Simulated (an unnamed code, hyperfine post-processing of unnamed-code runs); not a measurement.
# 7Li NMR of paramagnetic Li3FeP2O8, part 2 of 2

Wanted: contact shifts and dipolar anisotropies of 7Li, 31P and 17O in paramagnetic Li3FeP2O8 at 330 K.

DFT, PBEsol+U, plane-wave PAW, default files, collinear spin, scalar-relativistic.

So far. Step 2 (Saturated spin state): Spin density in the ac plane at fractional y = 0.173, with atoms of P and O and Li within 0.2 Å of it.

### 3. One ion reversed at a time

Above the ordering point the moments are not free: their couplings set the Weiss constant, which scales every shift. Reversing one ion measures these couplings, and shows at once how much of each shift that ion sends.

Input file input.yaml:

```yaml
crystal:
  lattice:
    - [-8.227074, 5.456386, 0.0]
    - [-4.113537, -2.728193, 0.0]
    - [-0.055551, 0.0, 6.273219]
  atoms:
    - { symbol: Fe, position: [0.25, 0.5, 0.0], spin: -4.0 }
    - { symbol: Fe, position: [0.75, 0.5, 0.0], spin: 4.0 }
    - { symbol: P, position: [0.4248454859, 0.8496909682, 0.2354639695] }
    - { symbol: P, position: [0.9248454859, 0.8496909682, 0.2354639695] }
    - { symbol: P, position: [0.0751545141, 0.1503090318, 0.7645360305] }
    - { symbol: P, position: [0.5751545141, 0.1503090318, 0.7645360305] }
    - { symbol: O, position: [0.4021421803, 0.2628170283, 0.7715703911] }
    - { symbol: O, position: [0.9021421803, 0.2628170283, 0.7715703911] }
    - { symbol: O, position: [0.1314085094, 0.8042843645, 0.7715703925] }
    - { symbol: O, position: [0.6314085094, 0.8042843645, 0.7715703925] }
    - { symbol: O, position: [0.0978578197, 0.7371829717, 0.2284296089] }
    - { symbol: O, position: [0.5978578197, 0.7371829717, 0.2284296089] }
    - { symbol: O, position: [0.3685914906, 0.1957156355, 0.2284296075] }
    - { symbol: O, position: [0.8685914906, 0.1957156355, 0.2284296075] }
    - { symbol: O, position: [0.1296529363, 0.2593058713, 0.9660144161] }
    - { symbol: O, position: [0.6296529363, 0.2593058713, 0.9660144161] }
    - { symbol: O, position: [0.1265972696, 0.2531945414, 0.5632965127] }
    - { symbol: O, position: [0.6265972696, 0.2531945414, 0.5632965127] }
    - { symbol: O, position: [0.3734027304, 0.7468054586, 0.4367034873] }
    - { symbol: O, position: [0.8734027304, 0.7468054586, 0.4367034873] }
    - { symbol: O, position: [0.3703470637, 0.7406941287, 0.0339855839] }
    - { symbol: O, position: [0.8703470637, 0.7406941287, 0.0339855839] }
    - { symbol: Li, position: [0.25, 0.5, 0.5] }
    - { symbol: Li, position: [0.75, 0.5, 0.5] }
    - { symbol: Li, position: [0.0863045629, 0.1726091209, 0.2731498545] }
    - { symbol: Li, position: [0.5863045629, 0.1726091209, 0.2731498545] }
    - { symbol: Li, position: [0.4136954371, 0.8273908791, 0.7268501455] }
    - { symbol: Li, position: [0.9136954371, 0.8273908791, 0.7268501455] }
magnetization:
  spin_polarized: true
kpoints:
  mp_grid: { grid: [3, 5, 4] }
scf:
  lower_state_search: "off"
  occupations: { method: fermi_dirac, width: 0.02 }
hamiltonian:
  xc: pbesol
  hubbard: [{ species: Fe, l: d, u_eff: 4 }]
output:
  efg:
    contact_densities: true
    quadrupole_moments_barn: { O: -0.02558, Li: -0.0401 }
  forces: false
```

On the command line:

```console
dft run input.yaml --threads 8 --pin off --max-ram 16384MiB --backend cpu --events-out ev --progress --plain --runs-dir out
```

What it wrote:

```text
[a pick of lines, long numbers rounded; other set-up, energy and force rows are left out]
[...]
atom   1  Fe V_zz =    +4.294348   η = 0.6752   by run symmetry: allowed
[...]
atom   2  Fe V_zz =    +4.294348   η = 0.6752   by run symmetry: allowed
[...]
atom   3  P  V_zz =    -2.425572   η = 0.0566   by run symmetry: allowed
[...]
atom   4  P  V_zz =    -2.425572   η = 0.0566   by run symmetry: allowed
[...]
atom   5  P  V_zz =    -2.425572   η = 0.0566   by run symmetry: allowed
[...]
atom   6  P  V_zz =    -2.425572   η = 0.0566   by run symmetry: allowed
[...]
atom   7  O  V_zz =    +9.205736   η = 0.3125   by run symmetry: allowed   C_q = -5.6939 MHz
[...]
atom   8  O  V_zz =    +9.205736   η = 0.3125   by run symmetry: allowed   C_q = -5.6939 MHz
[...]
atom   9  O  V_zz =    +9.230994   η = 0.3050   by run symmetry: allowed   C_q = -5.7096 MHz
[...]
atom  14  O  V_zz =    +9.230994   η = 0.3050   by run symmetry: allowed   C_q = -5.7096 MHz
[...]
atom  19  O  V_zz =    +8.324299   η = 0.2510   by run symmetry: allowed   C_q = -5.1488 MHz
[...]
atom  20  O  V_zz =    +8.324299   η = 0.2510   by run symmetry: allowed   C_q = -5.1488 MHz
[...]
atom  21  O  V_zz =    +9.407037   η = 0.4579   by run symmetry: allowed   C_q = -5.8185 MHz
[...]
atom  22  O  V_zz =    +9.407037   η = 0.4579   by run symmetry: allowed   C_q = -5.8185 MHz
[...]
atom  23  Li V_zz =    -0.152429   η = 0.4319   by run symmetry: allowed   C_q = +0.1478 MHz
[...]
atom  24  Li V_zz =    -0.152429   η = 0.4319   by run symmetry: allowed   C_q = +0.1478 MHz
[...]
atom  25  Li V_zz =    -0.233564   η = 0.0055   by run symmetry: allowed   C_q = +0.2265 MHz
[...]
atom  26  Li V_zz =    -0.233564   η = 0.0055   by run symmetry: allowed   C_q = +0.2265 MHz
[...]
atom  27  Li V_zz =    -0.233564   η = 0.0055   by run symmetry: allowed   C_q = +0.2265 MHz
[...]
atom  28  Li V_zz =    -0.233564   η = 0.0055   by run symmetry: allowed   C_q = +0.2265 MHz
[...]
Occupation matrices written to <dir>
```

The job ended after 19 s (8 threads of Intel Xeon Platinum 8488C (Sapphire Rapids), shared host; peak memory 2.8 GiB; 2 min of CPU time).

The parallel state has -22066.3690 eV at zero smearing. Each flip reverses one ion with all its periodic images. It gives an energy and, by half the change of the contact field, the share of that set of ions in each shift at 330 K (ppm; atoms of one site can get unlike shares):

```tsv
atom reversed	energy (eV)	change (meV)	Li(1)	Li(2)	P	O(1)	O(2)	O(3)
Fe1	-22066.3947	-25.7	62 / 118	4.6 / 75	2320 / 5820	556 / 786 / 22200 / 22400	60 / 24500	375 / 391
```

In mean-field theory Θ = ΔE (S + 1) / (6 S k_B): Θ = -70 K. Couplings between an ion and its own images are missing, and in this cell images lie no farther than 1.2 times the shortest distance between magnetic ions, so couplings that may matter are lost and this Θ is not relied on. Θ = 0 is used for the shifts.

### 4. Cost against result

Spin transfer to the ligands hangs on how far the functional delocalises the open shell, so other levels show how much the fields depend on it.

Contact fields (T) with all moments parallel; times on 8 threads of Intel Xeon Platinum 8488C (Sapphire Rapids), shared host. Each level takes the cutoff that its files ask for.

```tsv
level	moment (μB)	time	Li(1)	Li(2)	P	O(1)	O(2)	O(3)
PBEsol +U Fe 4 eV	10.00	58 s	0.0379	0.0167	1.71	4.84	5.17	0.161
r2SCAN +U Fe 1 eV	10.00	56 s	0.0281	0.00248	1.63	5.99	6.34	0.202
PBEsol	10.00	21 s	0.0510	0.0190	2.00	5.58	5.92	0.205
```

### 5. Scaling to the paramagnet

The shift is δ = B · g μB (S + 1) / (3 k_B (T − Θ)) with g = 2; at 330 K and Θ = 0 K one tesla gives 4749 ppm. The anisotropy is a sum over point dipoles on the Fe ions, scaled alike; on atoms bound to Fe, spin in their own p shell adds an anisotropy that this leaves out.

```tsv
site	nucleus	δ_iso (ppm)	with the calculated Θ	reduced anisotropy (ppm)	asymmetry
Li(1)	7Li	180	149	2630	0.02
Li(2)	7Li	79	66	379	0.83
P	31P	8140	6730	-602	0.32
O(1)	17O	23000	19000	4490	0.02
O(2)	17O	24600	20300	5620	0.34
O(3)	17O	766	633	1030	0.36
```

The reduced anisotropy is δ_zz − δ_iso, with zz the principal value farthest from δ_iso. The Weiss constant adds its own doubt: exchange couplings from semilocal functionals with a U can miss even their sign, and a Θ lower by 100 K would lower every shift by 23 %.

7Li MAS at 9.4 T (155.6 MHz), 20 kHz, 330 K; contact and dipolar shift alone, no orbital or quadrupolar part; the isotropic lines and the strongest sidebands, 30 of 41 lines. Lines of the NMR spectrum (strongest = 100):

```tsv
position (ppm)	label	intensity
-1234.3	Li(1) -11	4.6
-1105.7	Li(1) -10	12
-977.1	Li(1) -9	19
-848.6	Li(1) -8	17
-720.0	Li(1) -7	13
-591.4	Li(1) -6	8.1
-462.8	Li(1) -5	4.4
-334.3	Li(1) -4	4.7
-306.3	Li(2) -3	11
-205.7	Li(1) -3	7.1
-177.7	Li(2) -2	35
-77.1	Li(1) -2	7.5
-49.2	Li(2) -1	100
51.5	Li(1) -1	6.0
79.4	Li(2) centre	90
180.0	Li(1) centre	3.1
208.0	Li(2) +1	78
308.6	Li(1) +1	5.4
336.5	Li(2) +2	40
437.2	Li(1) +2	6.1
465.1	Li(2) +3	13
694.3	Li(1) +4	4.1
822.9	Li(1) +5	5.2
1080.0	Li(1) +7	3.8
1208.6	Li(1) +8	5.2
1465.8	Li(1) +10	4.3
1594.3	Li(1) +11	3.8
1722.9	Li(1) +12	4.0
2237.2	Li(1) +16	4.1
2365.8	Li(1) +17	4.0
```

31P MAS at 9.4 T (162.2 MHz), 20 kHz, 330 K; contact and dipolar shift alone, no orbital or quadrupolar part; lines under 1.5 % of the strongest are left out. NMR lines, with heights relative to the strongest:

```tsv
position (ppm)	label	intensity
7402.5	P -6	2.4
7525.8	P -5	8.2
7649.2	P -4	22
7772.5	P -3	38
7895.8	P -2	53
8019.2	P -1	21
8142.5	P centre	58
8265.8	P +1	100
8389.2	P +2	89
8512.5	P +3	26
8635.8	P +4	6.6
```

### 6. Outcome

* spin of Fe: 2.50
* Weiss constant, mean field (rough, not used): -70 K
* 7Li contact shift at 330 K, Θ = 0 K: 180, 79 ppm
* 31P contact shift at 330 K, Θ = 0 K: 8140 ppm
* 17O contact shift at 330 K, Θ = 0 K: 23000, 24600, 766 ppm

What this shows: At 330 K the Fe moments shift 7Li on Li(1) by 180 ppm, 7Li on Li(2) by 79 ppm, 31P on P by 8140 ppm, 17O on O(1) by 23000 ppm, 17O on O(2) by 24600 ppm and 17O on O(3) by 766 ppm, scaled with a pure Curie law. No measured Weiss constant is at hand, and the one from single flips is too rough to scale with, so the shifts are given for a pure Curie law; each 30 K of Θ would move them by about 9 %. The flip reverses only 2 of the 4 nearest couplings; if all are alike and farther ones are small, Θ would be near -139 K, and at 330 K every shift would be 0.70 times the value at Θ = 0. The calculated Θ of -70 K would multiply them by 0.83. Over the levels shown that keep the moment, the field at Li(1) runs from 0.0281 T (r2SCAN +U Fe 1 eV) to 0.0510 T (PBEsol). 1 further run of this session (trial settings, or flips that did not finish) is not shown. All this holds only well above the ordering temperature and the strongest exchange, neither of which is computed. The orbital (chemical) shift and the pseudocontact shift from g anisotropy are not included. For anions bound to the magnetic ion the point-dipole anisotropy lacks the spin in their own p orbitals, and their lines are broad and relax fast. On O(3) total and valence fields differ by over a quarter of the total (by up to 1.6 times the total); that core part hangs on the functional and on the program's treatment of the cores, and where it exceeds the total neither size nor sign of the shift is settled. The dipole sum is for a spherical crystallite; bulk susceptibility, which broadens real lines, and quadrupolar couplings are left out.

[Logs are printed without paths, hosts, clocks, repeated set-up lines and the standing remarks that a program may print on its own settings, such as how far it seeks lower states.]

[Hosts, paths, dates, database ids (printed as entryN), source tags and the programs' standing remarks are cut or masked in the printed files.]
